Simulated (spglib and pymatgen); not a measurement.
Space group C222₁ (No. 20); a = 9.3088 Å, b = 11.7540 Å, c = 11.5158 Å, α = β = γ = 90.00°

| atom | site | symmetry | x | y | z |
|---|---|---|---|---|---|
| Cd | 4b | .2. | 0.0000 | 0.5778 | 0.2500 |
| Te | 4a | 2.. | 0.6748 | 0.0000 | 0.0000 |
| Pb | 8c | 1 | 0.2087 | 0.2860 | 0.2398 |
| Pb | 4b | .2. | 0.0000 | 0.0083 | 0.2500 |
| Pb | 8c | 1 | 0.0054 | 0.2200 | 0.5151 |
| Pb | 4a | 2.. | 0.2988 | 0.0000 | 0.0000 |
| O | 8c | 1 | 0.0183 | 0.4382 | 0.1024 |
| O | 8c | 1 | 0.3496 | 0.1717 | 0.1279 |
| O | 8c | 1 | 0.3177 | 0.4307 | 0.1051 |
| O | 8c | 1 | 0.3300 | 0.1406 | 0.4071 |
| O | 8c | 1 | 0.1278 | 0.1195 | 0.8493 |

Problem. With the formal charges Cd +2, Te +6, Pb +2, O -2, give the electrostatic site potentials and the Ewald energy per formula unit.

Solution. Ewald energy -526.27 eV per CdTe(Pb3O5)2 (-50777 kJ/mol). Potentials: Cd (4b) -23.45 V, Te (4a) -58.04 V, Pb (8c at 0.209, 0.286, 0.240) -19.58 V, Pb (4b) -19.95 V, Pb (8c at 0.005, 0.220, 0.515) -20.30 V, Pb (4a) -20.14 V, O (8c at 0.018, 0.438, 0.102) 24.64 V, O (8c at 0.350, 0.172, 0.128) 17.55 V, O (8c at 0.318, 0.431, 0.105) 22.99 V, O (8c at 0.330, 0.141, 0.407) 23.05 V, O (8c at 0.128, 0.119, 0.849) 16.21 V (zero of potential: the cell average). This is the point-charge term alone, without repulsion, polarisation or covalency.

Coordinates from mp-1203009 of the Materials Project (computed, not measured). (spglib and pymatgen; tolerance 0.01 Å.)
